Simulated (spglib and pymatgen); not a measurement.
```yaml
crystal:
  lattice:
    - [-4.30586, 4.30586, 7.42227]
    - [4.30586, -4.30586, 7.42227]
    - [4.30586, 4.30586, -7.42227]
  atoms:
    - { symbol: Rb, position: [0.00000, 0.00000, 0.00000] }
    - { symbol: Rb, position: [0.75000, 0.25000, 0.50000] }
    - { symbol: Rb, position: [0.24506, 0.24506, 0.00000] }
    - { symbol: Rb, position: [0.75494, 0.75494, 0.00000] }
    - { symbol: Rb, position: [0.50494, 0.00494, 0.50000] }
    - { symbol: Rb, position: [0.99506, 0.49506, 0.50000] }
    - { symbol: Rb, position: [0.87500, 0.83704, 0.46204] }
    - { symbol: Rb, position: [0.16296, 0.62500, 0.03796] }
    - { symbol: Rb, position: [0.37500, 0.41296, 0.53796] }
    - { symbol: Rb, position: [0.58704, 0.12500, 0.96204] }
    - { symbol: Fe, position: [0.87500, 0.36700, 0.99200] }
    - { symbol: Fe, position: [0.63300, 0.62500, 0.50800] }
    - { symbol: Fe, position: [0.37500, 0.88300, 0.00800] }
    - { symbol: Fe, position: [0.11700, 0.12500, 0.49200] }
    - { symbol: Fe, position: [0.50000, 0.50000, 0.00000] }
    - { symbol: Fe, position: [0.25000, 0.75000, 0.50000] }
    - { symbol: O, position: [0.09401, 0.51947, 0.26128] }
    - { symbol: O, position: [0.48053, 0.74181, 0.57454] }
    - { symbol: O, position: [0.25819, 0.83273, 0.73872] }
    - { symbol: O, position: [0.16727, 0.90599, 0.42546] }
    - { symbol: O, position: [0.65599, 0.41727, 0.92546] }
    - { symbol: O, position: [0.26947, 0.34401, 0.76128] }
    - { symbol: O, position: [0.49181, 0.73053, 0.07454] }
    - { symbol: O, position: [0.58273, 0.50819, 0.23872] }
    - { symbol: O, position: [0.87500, 0.15680, 0.78180] }
    - { symbol: O, position: [0.84320, 0.62500, 0.71820] }
    - { symbol: O, position: [0.37500, 0.09320, 0.21820] }
    - { symbol: O, position: [0.90680, 0.12500, 0.28180] }
```

**Question.** Give it as an XYZ file.

**Answer.** 
```xyz
28
Lattice="-4.3059 4.3059 7.4223 4.3059 -4.3059 7.4223 4.3059 4.3059 -7.4223" Properties=species:S:1:pos:R:3 pbc="T T T"
Rb     0.0000     0.0000     0.0000
Rb     0.0000     4.3059     3.7111
Rb     0.0000     0.0000     3.6378
Rb     0.0000     0.0000    11.2067
Rb     0.0000     4.3059     0.0733
Rb     0.0000     4.3059     7.3489
Rb     1.8260     2.1529     9.2778
Rb     2.1529    -1.8260     5.5667
Rb     2.4798     2.1529     1.8556
Rb     2.1529     6.1319    -1.8556
Fe     2.0840     6.4588     1.8556
Fe     2.1529     2.2218     5.5667
Fe     2.2218    -2.1529     9.2778
Fe     2.1529     2.0840    -1.8556
Fe     0.0000     0.0000     7.4223
Fe     4.3059     0.0000     3.7111
O      2.9570    -0.7069     2.6141
O      3.5989     1.3489     4.8081
O      5.6547     0.7069     2.6141
O      5.0128    -1.3489     4.8081
O      2.9570     5.0128     1.0970
O      3.5989     2.9570    -1.0970
O      1.3489    -0.7069     8.5193
O      0.7069     1.3489     6.3253
O      0.2739     6.4588     1.8556
O      2.1529     4.0320     5.5667
O     -0.2739     2.1529     1.8556
O     -2.1529     4.5797     5.5667
```

The structure is the DFT-relaxed one (GGA, GGA+U or r2SCAN) of Materials Project entry mp-1193332. (spglib and pymatgen; tolerance 0.01 Å.)
